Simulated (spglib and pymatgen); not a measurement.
Space group Cmcm (No. 63); a = 10.282 Å, b = 8.359 Å, c = 10.627 Å, α = β = γ = 90.00°

```csv
atom,site,symmetry,x,y,z
Nd,4c,m2m,0.0000,0.6271,0.2500
Nd,8e,2..,0.2030,0.0000,0.0000
Tl,4c,m2m,0.0000,0.0088,0.2500
Tl,8f,m..,0.0000,0.3069,0.0440
Tl,8g,..m,0.2163,0.2919,0.2500
```

Question: Expand the sites to the full conventional cell.

Answer: 32 atoms, in fractional coordinates:

```json
[
 {"atom": "Nd", "x": "0.0000", "y": "0.3729", "z": "0.7500"},
 {"atom": "Nd", "x": "0.0000", "y": "0.6271", "z": "0.2500"},
 {"atom": "Nd", "x": "0.5000", "y": "0.1271", "z": "0.2500"},
 {"atom": "Nd", "x": "0.5000", "y": "0.8729", "z": "0.7500"},
 {"atom": "Nd", "x": "0.2030", "y": "0.0000", "z": "0.0000"},
 {"atom": "Nd", "x": "0.2030", "y": "0.0000", "z": "0.5000"},
 {"atom": "Nd", "x": "0.2970", "y": "0.5000", "z": "0.0000"},
 {"atom": "Nd", "x": "0.2970", "y": "0.5000", "z": "0.5000"},
 {"atom": "Nd", "x": "0.7030", "y": "0.5000", "z": "0.0000"},
 {"atom": "Nd", "x": "0.7030", "y": "0.5000", "z": "0.5000"},
 {"atom": "Nd", "x": "0.7970", "y": "0.0000", "z": "0.0000"},
 {"atom": "Nd", "x": "0.7970", "y": "0.0000", "z": "0.5000"},
 {"atom": "Tl", "x": "0.0000", "y": "0.0088", "z": "0.2500"},
 {"atom": "Tl", "x": "0.0000", "y": "0.9912", "z": "0.7500"},
 {"atom": "Tl", "x": "0.5000", "y": "0.4912", "z": "0.7500"},
 {"atom": "Tl", "x": "0.5000", "y": "0.5088", "z": "0.2500"},
 {"atom": "Tl", "x": "0.0000", "y": "0.3069", "z": "0.0440"},
 {"atom": "Tl", "x": "0.0000", "y": "0.3069", "z": "0.4560"},
 {"atom": "Tl", "x": "0.0000", "y": "0.6931", "z": "0.5440"},
 {"atom": "Tl", "x": "0.0000", "y": "0.6931", "z": "0.9560"},
 {"atom": "Tl", "x": "0.5000", "y": "0.1931", "z": "0.5440"},
 {"atom": "Tl", "x": "0.5000", "y": "0.1931", "z": "0.9560"},
 {"atom": "Tl", "x": "0.5000", "y": "0.8069", "z": "0.0440"},
 {"atom": "Tl", "x": "0.5000", "y": "0.8069", "z": "0.4560"},
 {"atom": "Tl", "x": "0.2163", "y": "0.2919", "z": "0.2500"},
 {"atom": "Tl", "x": "0.2163", "y": "0.7081", "z": "0.7500"},
 {"atom": "Tl", "x": "0.2837", "y": "0.2081", "z": "0.7500"},
 {"atom": "Tl", "x": "0.2837", "y": "0.7919", "z": "0.2500"},
 {"atom": "Tl", "x": "0.7163", "y": "0.2081", "z": "0.7500"},
 {"atom": "Tl", "x": "0.7163", "y": "0.7919", "z": "0.2500"},
 {"atom": "Tl", "x": "0.7837", "y": "0.2919", "z": "0.2500"},
 {"atom": "Tl", "x": "0.7837", "y": "0.7081", "z": "0.7500"}
]
```

The structure is the DFT-relaxed one (GGA, GGA+U or r2SCAN) of Materials Project entry mp-1189917. Analysis: spglib and pymatgen, 0.01 Å.
